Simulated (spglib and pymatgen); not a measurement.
Given:

```
CELL_PARAMETERS angstrom
     -1.97240     1.97240     6.12765
      1.97240    -1.97240     6.12765
      1.97240     1.97240    -6.12765
ATOMIC_POSITIONS crystal
  Nd 0.64905 0.64905 0.00000
  Nd 0.35095 0.35095 0.00000
  Cu 0.00000 0.00000 0.00000
  O  0.75000 0.25000 0.50000
  O  0.25000 0.75000 0.50000
  O  0.50000 0.00000 0.50000
  O  0.00000 0.50000 0.50000
```

Question: Find the space group, the conventional cell and the occupied Wyckoff positions.

Answer: Tetragonal, point group 4/mmm, Pearson symbol tI14; the primitive cell holds 7 atoms. Sites, in one of the equivalent choices of origin:

Space group I4/mmm (No. 139); a = b = 3.9448 Å, c = 12.2553 Å, α = β = γ = 90.00°

```json
[
 {"atom": "Nd", "site": "4e", "symmetry": "4mm", "x": "0.0000", "y": "0.0000", "z": "0.3509"},
 {"atom": "Cu", "site": "2a", "symmetry": "4/mmm", "x": "0.0000", "y": "0.0000", "z": "0.0000"},
 {"atom": "O", "site": "4d", "symmetry": "-4m2", "x": "0.0000", "y": "0.5000", "z": "0.2500"},
 {"atom": "O", "site": "4c", "symmetry": "mmm.", "x": "0.0000", "y": "0.5000", "z": "0.0000"}
]
```

The structure is the DFT-relaxed one (GGA, GGA+U or r2SCAN) of Materials Project entry mp-4158. Worked out with spglib and pymatgen to 0.01 Å.
